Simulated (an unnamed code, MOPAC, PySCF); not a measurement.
Isomers of C4H6: 1 is C=CC=C, 2 is C=C=CC; one conformer of each (the lowest of an xTB search), B3LYP-D3(BJ)/def2-TZVP minima.
Isomer 1 (charge 0, multiplicity 1):
```xyz
10

C     -1.835    -0.167     0.036
C     -0.575    -0.190    -0.401
C      0.575     0.190     0.401
C      1.835     0.167    -0.036
H     -2.661    -0.459    -0.598
H     -2.076     0.146     1.045
H     -0.367    -0.509    -1.419
H      0.367     0.509     1.419
H      2.661     0.459     0.598
H      2.076    -0.146    -1.045
```
Isomer 2 (charge 0, multiplicity 1):
```xyz
10

C      2.073    -0.077     0.231
C      0.822     0.266     0.121
C     -0.430     0.602     0.008
C     -1.529    -0.317    -0.455
H      2.766     0.036    -0.595
H      2.468    -0.487     1.154
H     -0.713     1.620     0.264
H     -2.300    -0.415     0.313
H     -2.014     0.081    -1.350
H     -1.142    -1.308    -0.685
```

No zero-point or thermal terms.

Rows in 6-311+G** carry no dispersion term and start afresh at each structure. The state that PM7 reach isn't checked; PM7 holds dispersion and hydrogen-bond terms.

Programs: unnamed code (Gaussian basis) for Hartree–Fock, density functionals and correlated methods; MOPAC for PM7 (differences of heats of formation); PySCF for 6-311+G** rows. Values without a source in brackets are computed.

Problem. One of these levels gives 9.60 kcal/mol for the electronic energy of isomer 2 less that of isomer 1. Which?
A) SVWN5/def2-TZVPP
B) B3LYP/6-311+G**
C) PM7

Solution. A, SVWN5/def2-TZVPP. The others give 5.91 (PM7), 10.90 (B3LYP/6-311+G**)

The unnamed code is a first-principles code.
